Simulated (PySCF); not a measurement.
Gas-phase reaction: 2 SiF2(OH)2 + SiO ⇌ SiF(OH)3 + SiO2 + SiHF3

Method: PySCF energies plus ideal-gas RRHO corrections (1 bar). † marks an energy on the PBE0/def2-TZVP geometry and frequencies; other levels use their own. MP2 and CCSD(T) freeze the core. 6-31G* has spherical d functions here. All species are closed-shell singlets. B3LYP is the form with VWN-RPA correlation. No R ln 2 is added for the mirror-image form of SiF2(OH)2, SiF(OH)3. SiF2(OH)2, SiF(OH)3: computed as isolated molecules; such fragments, hydroxides, amides, oligomers or adducts are transient or little studied in the gas. MP2 isn't extrapolated to the basis-set limit; its ΔH°(298 K) is 166.3 kJ in def2-SVP and 151.3 kJ in def2-TZVPP. CCSD(T) isn't extrapolated to the basis-set limit; its ΔH°(298 K) is 183.2 kJ in def2-SVP and 170.4 kJ in def2-TZVPP. The harmonic model lacks anharmonicity and excited electronic states, which grow with temperature; levels with a mode under 35 cm⁻¹ are left out. Internal rotation in SiF2(OH)2, SiF(OH)3 is treated as a harmonic vibration of one conformer, which makes the entropy rough. Warning, large T1 diagnostic: SiO, SiO2 (CCSD(T)/def2-TZVPP†). Warning, point group unlike the PBE0 one: SiF(OH)3 (B3LYP/6-31G*).

ΔH° and ΔS° at 298 K: B3LYP/6-31G* 169 kJ, -10 J/K; CCSD(T)/def2-TZVPP† 170 kJ, -25 J/K; HF/6-31G* 207 kJ, -28 J/K; MP2/def2-SVP† 166 kJ, -25 J/K.

With the heat capacities included, give log10 K (1 bar) at 1200, 1400, 1600, 1800, 2500 K from B3LYP/6-31G*, CCSD(T)/def2-TZVPP†, HF/6-31G*, MP2/def2-SVP†.


| T (K) | B3LYP/6-31G* | CCSD(T)/def2-TZVPP† | HF/6-31G* | MP2/def2-SVP† |
|---|---|---|---|---|
| 1200 | -8.0 | -8.8 | -10.6 | -8.7 |
| 1400 | -6.9 | -7.8 | -9.3 | -7.6 |
| 1600 | -6.1 | -7.0 | -8.4 | -6.9 |
| 1800 | -5.5 | -6.4 | -7.6 | -6.3 |
| 2500 | -4.1 | -5.0 | -6.0 | -4.9 |
